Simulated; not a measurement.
Unnamed-code run on Ni3Si (P4mm, 4 atoms in the cell): self-consistent single point.

Computed with PBE (plane waves, PAW; the unnamed code).

```
CELL_PARAMETERS angstrom
      3.52755     0.00000     0.00000
      0.00000     3.52755     0.00000
      0.00000     0.00000     3.52755
ATOMIC_POSITIONS crystal
  Si 0.00000 0.00000 0.01417
  Ni 0.00000 0.50000 0.50000
  Ni 0.50000 0.00000 0.50000
  Ni 0.50000 0.50000 0.00000
```

Reference input (self-consistent single point, DFT, PBE, plane waves, default PAW files): basis.ecutwfc = 420 eV; kpoints.mp_grid.grid = 9 9 9; hamiltonian.xc = pbe; hamiltonian.pseudopotentials = {kind: paw} (the program's default PAW files); scf.occupations.method = gaussian; scf.occupations.width = 0.1 eV. This run's input differs from it in these lines:

Input for the unnamed code:
```diff
@@ -13,3 +13,3 @@
 kpoints:
-  mp_grid: { grid: [9, 9, 9] }
+  mp_grid: { grid: [10, 10, 10] }
 hamiltonian:
@@ -18,3 +18,3 @@
 scf:
-  occupations: { method: gaussian, width: 0.1 }
+  occupations: { method: gaussian, width: 0.3 }
 output:
```

Output, abridged:

```
SCF iter   1: F=—  HF=-18156.830629 eV  |F-HF|=—  |Δ(HF+E_count)|=         —  Δρ=2.61e-3  dr2=3.04e-3  ethr=1.77e-3  ⟨swp⟩=4.8  Hψ=14761  notcnv=0
all-band conjugate gradients solve this SCF's bands
preconditioner: auto → Kerker (q_TF=auto, 2.858 Å⁻¹)
SCF iter   2: F=—  HF=-18156.830950 eV  |F-HF|=—  |Δ(HF+E_count)|=   3.20e-4  Δρ=1.59e-3  dr2=1.17e-3  ethr=5.24e-6  ⟨swp⟩=2.1  Hψ=8833  notcnv=0
   [... lines left out ...]
SCF iter   5: F=—  HF=-18156.830638 eV  |F-HF|=—  |Δ(HF+E_count)|=   1.04e-4  Δρ=1.95e-4  dr2=1.41e-5  ethr=1.10e-7  ⟨swp⟩=1.9  Hψ=4716  notcnv=0
SCF iter   6: F=—  HF=-18156.830636 eV  |F-HF|=—  |Δ(HF+E_count)|=   2.31e-6  Δρ=2.10e-5  dr2=2.12e-7  ethr=2.42e-8  ⟨swp⟩=2.3  Hψ=6183  notcnv=0
SCF iter   7: F=—  HF=-18156.830636 eV  |F-HF|=—  |Δ(HF+E_count)|=   2.42e-8  Δρ=1.95e-5  dr2=1.38e-7  ethr=1.72e-10  ⟨swp⟩=6.3  Hψ=19220  notcnv=0
SCF iter   8: F=-18156.830636 eV  HF=-18156.830636 eV  |F-HF|=2.08e-8  |Δ(HF+E_count)|=   1.93e-8  Δρ=7.65e-6  dr2=1.87e-8  ethr=1.72e-10  ⟨swp⟩=3.6  Hψ=12639  notcnv=0
SCF 1 converged in 8 iterations: F = -18156.830636 eV  dr2 = 1.87e-8
Free energy (F): -18156.830636 eV
Internal energy: -18156.739893 eV  (E = F + TS)
E sigma→0 (E₀):  -18156.785264 eV
Entropy (-TS):   -0.090743 eV (-22.686 meV/atom)
Fermi energy:    17.188363 eV
--- Forces (eV/Å), atoms counted from 1 ---
  atom   1  Si    -0.00000000     0.00000000    -0.23461402
  atom   2  Ni     0.00000000     0.00000000     0.12526778
  atom   3  Ni     0.00000000     0.00000000     0.12526778
  atom   4  Ni     0.00000000     0.00000000    -0.01593067
--- Stress (GPa, compression-positive) ---
       -3.437223       0.000000      -0.000000
        0.000000      -3.437223       0.000000
       -0.000000       0.000000      -3.384148
  P = ⅓ Tr σ = -3.4195 GPa (-34.195 kbar)
  The stress holds the Pulay correction. Without it, at fixed plane waves, as pw.x and ABINIT print it: P = -3.4699 GPa
```

The run converged in 8 iterations. Against the reference run the free energy goes down by 10.0 meV/atom, the pressure goes from -3.58 to -3.42 GPa and the largest force moves little (0.229 to 0.235 eV/Å).

The starting cell has typed, rounded lattice constants, without a prior relaxation at this level. Its lattice was rescaled by up to half a per cent. One atom was moved a little off its site on purpose. Spin polarisation is off. With a pressure of about -3 GPa the cell is away from its equilibrium volume at this level. The unnamed code's pressure includes its estimate of the finite-basis (Pulay) stress.
